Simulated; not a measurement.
**Short convergence ladders for Ir (P6_3/mmc, 2 atoms in the cell)**

```
Ir
1.0
    2.75963     0.00000     0.00000
   -1.37982     2.38991     0.00000
    0.00000     0.00000     4.47568
Ir
2
Cartesian
  1.37982   0.79664   3.35676
  0.00000   1.59328   1.11892
```

Base method: LDA (PW92), default PAW files made with PBE (plane waves).

Base settings: basis.ecutwfc = 420 eV; kpoints.mp_grid.grid = 14 14 8; hamiltonian.xc = lda; hamiltonian.pseudopotentials = {kind: paw} (the program's default PAW files); scf.occupations.method = gaussian; scf.occupations.width = 0.1 eV.

Core times come from one kind of shared machine, to one figure; runs under 30 s give none.

**Zone-centre phonons against the cutoff**

In this ladder: phonons.method = dfpt.

The mesh stays at the base's, so the ladder's end is converged at best in this setting alone.

Frequencies are those of the unrelaxed cell, without the LO-TO term of polar crystals.

| basis.ecutwfc | highest zone-centre frequency (cm⁻¹) |
|---|---|
| 210 eV | 70.3 |
| 250 eV | 197.6 |
| 295 eV | 178.0 |
| 355 eV | 172.4 |
| 420 eV | 172.5 |
| 505 eV | 172.4 |
| 630 eV | 172.4 |

Coarsest basis.ecutwfc that holds the highest zone-centre frequency within 10 cm⁻¹ of the last step, with all finer ones: 295 eV; the step before is off by 25 cm⁻¹.

**The q mesh of the phonons**

In this ladder: kpoints.mp_grid.grid = 12 12 12; phonons.method = dfpt.

Thermal sums run over frequencies interpolated from this q mesh.

```tsv
phonons.qmesh	zero-point energy (meV/atom)	vibrational free energy at 300 K (meV/atom)	core time / last (rough)
1 1 1	17.43	-65.58	–
2 2 2	23.25	-41.13	0.1
3 3 3	22.38	-44.51	0.4
4 4 4	22.94	-42.63	1
```

Coarsest phonons.qmesh that holds the vibrational free energy at 300 K within 1 meV/atom: not settled: the last two steps still differ by 1.9 meV/atom, over half the tolerance, so the ladder does not show it.

Coarsest phonons.qmesh that holds the zero-point energy within 1 meV/atom: not settled: the last two steps still differ by 0.56 meV/atom, over half the tolerance, so the ladder does not show it.

On the base run: the starting cell comes from a database of computed structures (which also holds hypothetical and non-ambient phases and stackings), without a prior relaxation at this level. Its lattice was rescaled by up to half a per cent. Spin polarisation is off. In the base run, with a pressure of about -21 GPa the cell is away from its equilibrium volume at this level.

Keys are those of the program.
